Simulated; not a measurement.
Space group P6₃/mmc (No. 194); a = b = 4.212 Å, c = 6.222 Å, α = β = 90.00°, γ = 120.00°

```csv
atom,site,symmetry,x,y,z
Cu,2a,-3m.,0.0000,0.0000,0.0000
I,2c,-6m2,0.3333,0.6667,0.2500
```

Q: How many optical modes are there at Γ, of which symmetry, and which show in IR and Raman spectra?

A: Point group 6/mmm, 4 atoms in the primitive cell, 12 modes. Γ = B1g + E2g + 2A2u + B2u + 2E1u + E2u. Acoustic: A2u + E1u. IR active: A2u + E1u. Raman active: E2g. Silent: B1g + B2u + E2u. (Labels as in phonopy's character tables, standard setting.)

The structure was relaxed: PBE, not spin-polarised, no dispersion term. The cell is a decorated prototype, which may or may not be a known phase. Analysis: spglib and pymatgen, 0.01 Å.
